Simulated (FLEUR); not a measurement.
# DyCuGe: cost and accuracy of the k mesh

Wanted: the cheapest choice of the k mesh that holds the magnetic results of DyCuGe.

Calculated with FLEUR MaX-R8.1; PBE with U = 6 eV on Dy f; all-electron FLAPW, Dirac cores, scalar-relativistic bands.

## 1. The starting structure

The structure is hexagonal, space group P6_3mc (No. 186). Conventional cell: a = 4.232 Å, b = 4.232 Å, c = 7.203 Å, α = 90.00°, β = 90.00°, γ = 120.00°. Nearest to Dy lie 6 Cu at 2.89 to 3.20 Å and 6 Ge at 2.93 to 3.15 Å. Cu has 4 Ge at 2.48 to 3.16 Å and 6 Dy at 2.89 to 3.20 Å nearest. Nearest to Ge lie 4 Cu at 2.48 to 3.16 Å and 6 Dy at 2.93 to 3.15 Å. Farther neighbours are not listed.

As a file:

```
Dy Cu Ge
1.0
     4.23209    0.00000    0.00000
    -2.11604    3.66509    0.00000
     0.00000    0.00000    7.20324
Dy Cu Ge
2 2 2
Direct
  0.00000 0.00000 0.26069
  0.00000 0.00000 0.76069
  0.33333 0.66667 0.04682
  0.66667 0.33333 0.54682
  0.66667 0.33333 0.98489
  0.33333 0.66667 0.48489
```

The cell comes from a database of computed structures and need not be the stable phase.

## 2. Rung 1 (mesh 2×2×1), start ferro ++

The ladder starts at a coarse mesh; cost grows with the number of points.

The file n_mmp_mat seeds the f occupations with whole cubic orbitals by Hund's first rule, so that the U acts from the first pass. inpgen writes inp.xml from crystal.txt; cutoffs, mixing, functional, smearing and local orbitals are then set in the file. The k list default-1 (kpts.xml, not shown) is a Γ-centred 2×2×1 mesh; where the ranks do not divide the number of points, some are split in two of half the weight.

inp.xml reads:

```
<?xml version="1.0" encoding="UTF-8" standalone="no"?>
<fleurInput fleurInputVersion="0.39">
   <comment>
      DyCuGe
   </comment>
   <calculationSetup>
      <cutoffs Kmax="3.6" Gmax="10.8" GmaxXC="10.8" numbands="0"/>
      <scfLoop itmax="130" minDistance="0.0001" maxIterBroyd="15" imix="Anderson" alpha="0.05" precondParam="0.0" spinf="2.0" sdNocoIR="T"/>
      <coreElectrons ctail="T" frcor="F" kcrel="0" coretail_lmax="0"/>
      <xcFunctional name="pbe" relativisticCorrections="F"/>
      <magnetism jspins="2"/>
      <soc l_soc="F" theta="0.0" phi="0.0" spav="F"/>
      <expertModes spex="0" secvar="F"/>
      <geometryOptimization l_f="F" forcealpha="1.0" forcemix="BFGS" epsdisp="0.00001" epsforce="0.00001"/>
      <ldaU l_linMix="F" mixParam="0.05" spinf="1.0"/>
   </calculationSetup>
   <cell>
      <bzIntegration valenceElectrons="90.0" mode="hist" fermiSmearingEnergy="0.00183747">
         <kPointListSelection listName="default-1"/>
         <xi:include xmlns:xi="http://www.w3.org/2001/XInclude" href="kpts.xml"> </xi:include>
      </bzIntegration>
      <xi:include xmlns:xi="http://www.w3.org/2001/XInclude" href="sym.xml"> </xi:include>
      <bulkLattice scale="1.0">
         <bravaisMatrix>
            <row-1>    7.9974847314013351    -0.0000000000377945     0.0000000000000000</row-1>
            <row-2>   -3.9987423656817702     6.9260249437722736     0.0000000000000000</row-2>
            <row-3>    0.0000000000000000     0.0000000000000000    13.6121547025995202</row-3>
         </bravaisMatrix>
      </bulkLattice>
   </cell>
   <atomSpecies>
      <species name="Dysprosium5.001" element="Dy" atomicNumber="66">
         <mtSphere radius="2.8" gridPoints="925" logIncrement="0.014"/>
         <atomicCutoffs lmax="10" lnonsphr="8"/>
         <electronConfig flipSpins="F">
            <coreConfig>(1s1/2) (2s1/2) (2p1/2) (2p3/2) (3s1/2) (3p1/2) (3p3/2) (4s1/2) (3d3/2) (3d5/2) (4p1/2) (4p3/2) (4d3/2) (4d5/2)</coreConfig>
            <valenceConfig>(5s1/2) (5p1/2) (5p3/2) (6s1/2) (4f5/2) (4f7/2)</valenceConfig>
            <stateOccupation state="(4f5/2)" spinUp="3.0" spinDown="1.2857142857143"/>
            <stateOccupation state="(4f7/2)" spinUp="4.0" spinDown="1.7142857142857"/>
         </electronConfig>
         <energyParameters s="6" p="6" d="5" f="4"/>
         <ldaU l="3" U="6.0" J="0.0" l_amf="F"/>
         <lo type="SCLO" l="0" n="5" eDeriv="0"/>
         <lo type="SCLO" l="1" n="5" eDeriv="0"/>
      </species>
      <species name="Copper (Cu)" element="Cu" atomicNumber="29">
         <mtSphere radius="2.29" gridPoints="757" logIncrement="0.016"/>
         <atomicCutoffs lmax="8" lnonsphr="6"/>
         <electronConfig flipSpins="F">
            <coreConfig>(1s1/2) (2s1/2) (2p1/2) (2p3/2) (3s1/2) (3p1/2) (3p3/2)</coreConfig>
            <valenceConfig>(4s1/2) (3d3/2) (3d5/2)</valenceConfig>
            <stateOccupation state="(4s1/2)" spinUp="0.500000" spinDown="0.500000"/>
         </electronConfig>
         <energyParameters s="4" p="4" d="3" f="4"/>
      </species>
      <species name="Germanium (Ge)" element="Ge" atomicNumber="32">
         <mtSphere radius="2.29" gridPoints="757" logIncrement="0.016"/>
         <atomicCutoffs lmax="8" lnonsphr="6"/>
         <electronConfig flipSpins="F">
            <coreConfig>(1s1/2) (2s1/2) (2p1/2) (2p3/2) (3s1/2) (3p1/2) (3p3/2)</coreConfig>
            <valenceConfig>(4s1/2) (3d3/2) (3d5/2) (4p1/2) (4p3/2)</valenceConfig>
            <stateOccupation state="(4p1/2)" spinUp="0.333333" spinDown="0.333333"/>
            <stateOccupation state="(4p3/2)" spinUp="0.666667" spinDown="0.666667"/>
         </electronConfig>
         <energyParameters s="4" p="4" d="3" f="4"/>
      </species>
   </atomSpecies>
   <atomGroups>
      <atomGroup species="Dysprosium5.001">
         <relPos label="                   1">.0000000000 .0000000000 .2606871800</relPos>
         <relPos label="                   2">.0000000000 .0000000000 -.2393128200</relPos>
         <force calculate="T" relaxXYZ="TTT"/>
      </atomGroup>
      <atomGroup species="Copper (Cu)">
         <relPos label="                   3">1.000/3.000 -1.000/3.000 .0468191200</relPos>
         <relPos label="                   4">-1.000/3.000 1.000/3.000 -.4531808800</relPos>
         <force calculate="T" relaxXYZ="TTT"/>
      </atomGroup>
      <atomGroup species="Germanium (Ge)">
         <relPos label="                   5">-1.000/3.000 1.000/3.000 -.0151063000</relPos>
         <relPos label="                   6">1.000/3.000 -1.000/3.000 .4848937000</relPos>
         <force calculate="T" relaxXYZ="TTT"/>
      </atomGroup>
   </atomGroups>
   <output dos="F" band="F" slice="F">
      <bandDOS minEnergy="-.5*Htr" maxEnergy="0.5*Htr" sigma="0.015" storeEVData="T"/>
      <plotting iplot="0" polar="F">
         <plot TwoD="T" vec1="  1.0  0.0  0.0" vec2="  0.0  1.0  0.0" vec3="  0.0  0.0  1.0" zero="  0.0  0.0  0.0" file="plot"/>
      </plotting>
      <moessbauerParams electricFieldGradient="F" isomerShift="F" coreHyperfine="F" valenceHyperfine="F"/>
   </output>
</fleurInput>
```

crystal.txt reads:

```
DyCuGe
&input film=F cartesian=F /
4.23208666446  -0.00000000002  0.00000000000
-2.11604333222  3.66509456244  0.00000000000
0.00000000000  0.00000000000  7.20324206000
1.8897261246
1.0 1.0 1.0

6
66 0.00000000000  0.00000000000  0.26068718000 : 5.001
66 0.00000000000  0.00000000000  0.76068718000 : 5.001
29 0.33333333333  0.66666666667  0.04681912000
29 0.66666666667  0.33333333333  0.54681912000
32 0.66666666667  0.33333333333  0.98489370000
32 0.33333333333  0.66666666667  0.48489370000

&kpt div1=2 div2=2 div3=1 gamma=T /
```

Launch:

```
> OMP_NUM_THREADS=1 inpgen -f crystal.txt > inpgen.log  # inp.xml is then edited as shown
> OMP_NUM_THREADS=4 mpirun -n 2 fleur_MPI > fleur.log
```

Log:

```text
Welcome to FLEUR        (www.flapw.de)
      MaX-Release 8.1          (www.max-centre.eu)

 ========== k-point set info ==========
 Selected k-point list: default-1
 k-point list type: mesh
 2 x 2 x 1
 Number of k points: 2

 ------------Calculation Setup---------------------------
 Number of MPI-tasks      :            2
 Number of PE/node        :            2
 Number of OMP-threads    :            4
 k-points in parallel     :            2
 pe's per k-point         :            1
 No of k-point loops      :            1
 Eigenvalue solver        :       lapack
 Number of basis functions:          633
 Approximate size of matrices (H+S) per k-point:         0.012 GB
 --------------------------------------------------------
 Iteration:     1   Distance:      48.85358359 me/bohr^3
 Iteration:     2   Distance:      37.48698674 me/bohr^3
 Iteration:     3   Distance:      36.09556038 me/bohr^3
 Iteration:     4   Distance:      31.06137935 me/bohr^3
 Iteration:     5   Distance:      70.08988013 me/bohr^3
 Iteration:     6   Distance:      54.46887397 me/bohr^3
 Iteration:     7   Distance:      53.58268674 me/bohr^3
 Iteration:     8   Distance:      52.60393726 me/bohr^3
 Iteration:     9   Distance:      51.00221949 me/bohr^3
 Invalid elements in DFT+U matrix after mixing:
 Reset of history
 Iteration:    10   Distance:      51.63455483 me/bohr^3
[... 21 iterations left out ...]
 Iteration:    32   Distance:       0.00230137 me/bohr^3
 Iteration:    33   Distance:       0.00105214 me/bohr^3
 Iteration:    34   Distance:       0.00068436 me/bohr^3
 Iteration:    35   Distance:       0.00063001 me/bohr^3
 Iteration:    36   Distance:       0.00063372 me/bohr^3
 Iteration:    37   Distance:       0.00065149 me/bohr^3
 Iteration:    38   Distance:       0.00062978 me/bohr^3
 Iteration:    39   Distance:       0.00055831 me/bohr^3
 Iteration:    40   Distance:       0.00023686 me/bohr^3
 Iteration:    41   Distance:       0.00006749 me/bohr^3

 ********************************************************************
 Run finished successfully
 Stop message:
   all done
 ********************************************************************

--- out.xml (last complete iteration) ---
<iteration numberForCurrentRun="   41" overallNumber="   41">
         [... left out ...]
         <bandgap value="0.1108590655" units="eV"/>
         <sumValenceSingleParticleEnergies value="-15.4102956814" units="Htr"/>
         <FermiEnergy value="0.3377631605" units="Htr"/>
         <valenceDensity>
            <mtCharges spin="1">
               <mtCharge atomType="1" total="11.6596967" s="1.0933931" p="3.0360086" d="0.5425305" f="6.9838170"/>
               <mtCharge atomType="2" total="5.0440718" s="0.2296108" p="0.1980398" d="4.6107121" f="0.0047508"/>
               <mtCharge atomType="3" total="6.1592656" s="0.5396034" p="0.6233837" d="4.9892780" f="0.0055117"/>
            </mtCharges>
            <mtCharges spin="2">
               <mtCharge atomType="1" total="6.5267484" s="1.0849887" p="3.0175532" d="0.4018247" f="2.0183565"/>
               <mtCharge atomType="2" total="5.0165838" s="0.2325815" p="0.1984271" d="4.5800743" f="0.0045728"/>
               <mtCharge atomType="3" total="6.1783001" s="0.5443437" p="0.6399566" d="4.9873748" f="0.0051859"/>
            </mtCharges>
            <spinDependentCharge spin="1" total="50.2500000" interstitial="4.5239318" mtSpheres="45.7260682"/>
            <spinDependentCharge spin="2" total="39.7500000" interstitial="4.3067353" mtSpheres="35.4432647"/>
            <totalCharge value="89.9999999999"/>
         </valenceDensity>
         [... left out ...]
         <magneticMomentsInMTSpheres units="muBohr">
            <globalMagMoment atomType="1" vec="0.00000   0.00000   5.13295"/>
            <localMagMoment atomType="1" vec="0.00000   0.00000   5.13295"/>
            <globalMagMoment atomType="2" vec="0.00000   0.00000   0.02750"/>
            <localMagMoment atomType="2" vec="0.00000   0.00000   0.02750"/>
            <globalMagMoment atomType="3" vec="0.00000   0.00000  -0.01903"/>
            <localMagMoment atomType="3" vec="0.00000   0.00000  -0.01903"/>
         </magneticMomentsInMTSpheres>
         [... left out ...]
         <totalEnergy value="   -31845.1004151683" units="Htr">
            <sumOfEigenvalues value="   -19255.9502868084">
               <coreElectrons value="-19240.5399911271"/>
               <valenceElectrons value="-15.4102956814"/>
            </sumOfEigenvalues>
            <densityCoulombPotentialIntegral value="-52532.3949035477"/>
            <densityEffectivePotentialIntegral value="-53607.5245569523"/>
            <chargeDenXCDenIntegral value="-823.9747138913"/>
            <FockExchangeEnergyValence value="0.0000000000"/>
            <FockExchangeEnergyCore value="0.0000000000"/>
         [... left out ...]
            <dftUCorrection value="-1.9709017602"/>
            <tkbTimesEntropy value="0.0011107591"/>
            <freeEnergy value="-31845.1015259274"/>
            <extrapolationTo0K value="-31845.1009705478"/>
         </totalEnergy>
         [... left out ...]
         <ldaUDensityMatrixConvergence>
            <distance spin="1" distance="0.000000"/>
            <distance spin="2" distance="0.000001"/>
         </ldaUDensityMatrixConvergence>
         <densityConvergence units="me/bohr^3">
            <chargeDensity spin="1" distance="0.0000480017"/>
            <chargeDensity spin="2" distance="0.0000430076"/>
            <overallChargeDensity distance="0.0000674852"/>
            <spinDensity distance="0.0000612649"/>
         </densityConvergence>
      </iteration>
```

It took 38 s on 2 MPI ranks of Arm Neoverse V2, shared host; peak memory 0.22 GiB; 1.8 min of CPU time.

Spin moment in the muffin-tin sphere by atom:

```csv
atom,spin moment in the muffin-tin sphere (μB)
Dy1,5.13
Dy2,5.13
Cu3,0.03
Cu4,0.03
Ge5,-0.02
Ge6,-0.02
```

Read from the output:

- free energy: -866549.3577 eV
- program's band gap on this mesh (in a metal only a level spacing): 0.1109 eV
- magnetization: 10.5 μB
- final state: ferromagnetic

After 41 cycles the largest moment stands at 5.13 μB.

## 3. Rung 1 (mesh 2×2×1), start antiferro +-

The second start gives the energy difference between the two end states, the quantity that is followed up the ladder.

Changes to inp.xml since step 2:

```diff
@@ -45,2 +45,16 @@
       </species>
+      <species name="Dysprosium-5.001" element="Dy" atomicNumber="66">
+         <mtSphere radius="2.8" gridPoints="925" logIncrement="0.014"/>
+         <atomicCutoffs lmax="10" lnonsphr="8"/>
+         <electronConfig flipSpins="F">
+            <coreConfig>(1s1/2) (2s1/2) (2p1/2) (2p3/2) (3s1/2) (3p1/2) (3p3/2) (4s1/2) (3d3/2) (3d5/2) (4p1/2) (4p3/2) (4d3/2) (4d5/2)</coreConfig>
+            <valenceConfig>(5s1/2) (5p1/2) (5p3/2) (6s1/2) (4f5/2) (4f7/2)</valenceConfig>
+            <stateOccupation state="(4f5/2)" spinUp="1.2857142857143" spinDown="3.0"/>
+            <stateOccupation state="(4f7/2)" spinUp="1.7142857142857" spinDown="4.0"/>
+         </electronConfig>
+         <energyParameters s="6" p="6" d="5" f="4"/>
+         <ldaU l="3" U="6.0" J="0.0" l_amf="F"/>
+         <lo type="SCLO" l="0" n="5" eDeriv="0"/>
+         <lo type="SCLO" l="1" n="5" eDeriv="0"/>
+      </species>
       <species name="Copper (Cu)" element="Cu" atomicNumber="29">
@@ -70,2 +84,5 @@
          <relPos label="                   1">.0000000000 .0000000000 .2606871800</relPos>
+         <force calculate="T" relaxXYZ="TTT"/>
+      </atomGroup>
+      <atomGroup species="Dysprosium-5.001">
          <relPos label="                   2">.0000000000 .0000000000 -.2393128200</relPos>
@@ -75,2 +92,5 @@
          <relPos label="                   3">1.000/3.000 -1.000/3.000 .0468191200</relPos>
+         <force calculate="T" relaxXYZ="TTT"/>
+      </atomGroup>
+      <atomGroup species="Copper (Cu)">
          <relPos label="                   4">-1.000/3.000 1.000/3.000 -.4531808800</relPos>
@@ -80,2 +100,5 @@
          <relPos label="                   5">-1.000/3.000 1.000/3.000 -.0151063000</relPos>
+         <force calculate="T" relaxXYZ="TTT"/>
+      </atomGroup>
+      <atomGroup species="Germanium (Ge)">
          <relPos label="                   6">1.000/3.000 -1.000/3.000 .4848937000</relPos>
```

Changes to crystal.txt since step 2:

```diff
@@ -10,3 +10,3 @@
 66 0.00000000000  0.00000000000  0.26068718000 : 5.001
-66 0.00000000000  0.00000000000  0.76068718000 : 5.001
+66 0.00000000000  0.00000000000  0.76068718000 : -5.001
 29 0.33333333333  0.66666666667  0.04681912000
```

Log:

```text
[banner, memory and clock lines left out]
Welcome to FLEUR        (www.flapw.de)
      MaX-Release 8.1          (www.max-centre.eu)

 ========== k-point set info ==========
 Selected k-point list: default-1
 k-point list type: mesh
 2 x 2 x 1
 Number of k points: 2

 [... set-up left out ...]
 Iteration:     1   Distance:      49.96645522 me/bohr^3
 Iteration:     2   Distance:      37.46934992 me/bohr^3
 Iteration:     3   Distance:      36.16322558 me/bohr^3
 Iteration:     4   Distance:      31.05348063 me/bohr^3
 Iteration:     5   Distance:      67.60575362 me/bohr^3
 Iteration:     6   Distance:      62.51882205 me/bohr^3
 Iteration:     7   Distance:      62.71291113 me/bohr^3
 Iteration:     8   Distance:      63.26677883 me/bohr^3
 Invalid elements in DFT+U matrix after mixing:
 Reset of history
[... lines left out ...]
[... 19 iterations left out ...]
[... lines left out ...]
 Iteration:    34   Distance:       0.00090473 me/bohr^3
 Iteration:    35   Distance:       0.00046011 me/bohr^3
 Iteration:    36   Distance:       0.00029899 me/bohr^3
 Iteration:    37   Distance:       0.00014416 me/bohr^3
 Iteration:    38   Distance:       0.00012270 me/bohr^3
 Iteration:    39   Distance:       0.00008055 me/bohr^3

 ********************************************************************
 Run finished successfully
 Stop message:
   all done
 ********************************************************************

--- out.xml (last complete iteration) ---
<iteration numberForCurrentRun="   39" overallNumber="   39">
         [... left out ...]
         <bandgap value="0.0662154900" units="eV"/>
         <sumValenceSingleParticleEnergies value="-15.4147207955" units="Htr"/>
         <FermiEnergy value="0.3299907723" units="Htr"/>
         [... left out ...]
[...]
(+0.00000,+0.00000) (+0.00000,+0.00000) (+0.00000,+0.00348) (+0.00000,+0.00000) (+0.00000,+0.00000) (+0.99253,+0.00000) (+0.00000,+0.00000)
               (-0.00128,+0.00000) (+0.00000,+0.00000) (+0.00000,+0.00000) (+0.00000,-0.00020) (+0.00000,+0.00000) (+0.00000,+0.00000) (+0.00654,+0.00000)
            </densityMatrixFor>
            <densityMatrixFor spin="2" atomType="1" uIndex="1" l="3" U="6.00000000" J="0.00000000">
               (+0.00654,+0.00000) (+0.00000,+0.00000) (+0.00000,+0.00000) (+0.00000,+0.00020) (+0.00000,+0.00000) (+0.00000,+0.00000) (-0.00128,+0.00000)
               (+0.00000,+0.00000) (+0.99253,+0.00000) (+0.00000,+0.00000) (+0.00000,+0.00000) (+0.00000,-0.00348) (+0.00000,+0.00000) (+0.00000,+0.00000)
               (+0.00000,+0.00000) (+0.00000,+0.00000) (+0.00840,+0.00000) (+0.00000,+0.00000) (+0.00000,+0.00000) (+0.00000,+0.00348) (+0.00000,+0.00000)
               (+0.00000,-0.00020) (+0.00000,+0.00000) (+0.00000,+0.00000) (+0.00255,+0.00000) (+0.00000,+0.00000) (+0.00000,+0.00000) (+0.00000,-0.00020)
               (+0.00000,+0.00000) (+0.00000,+0.00348) (+0.00000,+0.00000) (+0.00000,+0.00000) (+0.00840,+0.00000) (+0.00000,+0.00000) (+0.00000,+0.00000)
               (+0.00000,+0.00000) (+0.00000,+0.00000) (+0.00000,-0.00348) (+0.00000,+0.00000) (+0.00000,+0.00000) (+0.99253,+0.00000) (+0.00000,+0.00000)
               (-0.00128,+0.00000) (+0.00000,+0.00000) (+0.00000,+0.00000) (+0.00000,+0.00020) (+0.00000,+0.00000) (+0.00000,+0.00000) (+0.00654,+0.00000)
            </densityMatrixFor>
            <densityMatrixFor spin="2" atomType="2" uIndex="2" l="3" U="6.00000000" J="0.00000000">
               (+0.99781,+0.00000) (+0.00000,+0.00000) (+0.00000,+0.00000) (+0.00000,+0.00008) (+0.00000,+0.00000) (+0.00000,+0.00000) (-0.00069,+0.00000)
               (+0.00000,+0.00000) (+0.99702,+0.00000) (+0.00000,+0.00000) (+0.00000,+0.00000) (+0.00000,-0.00011) (+0.00000,+0.00000) (+0.00000,+0.00000)
               (+0.00000,+0.00000) (+0.00000,+0.00000) (+0.99873,+0.00000) (+0.00000,+0.00000) (+0.00000,+0.00000) (+0.00000,+0.00011) (+0.00000,+0.00000)
[... rest left out ...]
```

It took 42 s on 2 MPI ranks; peak memory 0.3 GiB; 2.4 min of CPU time.

Spin moment in the muffin-tin sphere by atom:

```csv
atom,spin moment in the muffin-tin sphere (μB)
Dy1,5.08
Dy2,-5.08
Cu3,0.00
Cu4,0.00
Ge5,0.00
Ge6,0.00
```

This step gave:

* free energy: -866549.2848 eV
* program's band gap on this mesh (in a metal only a level spacing): 0.06622 eV
* magnetization: 0 μB
* final state: antiferromagnetic

This start lies +36.4 meV a seeded atom from the first; its largest moment is 5.08 μB.

[end of part 1 of 4]

[Logs and program files are shortened in this print: banners, set-up blocks, solver, clock and traceback lines can be left out without a mark of their own.]

[Logs are printed without paths, hosts, clocks, repeated set-up lines and the standing remarks that a program may print on its own settings, such as how far it seeks lower states.]

[Hosts, paths, dates, database ids (printed as entryN), source tags and the programs' standing remarks are cut or masked in the printed files.]

[Where a cell is said to come from a database of computed structures, the database is the Materials Project.]
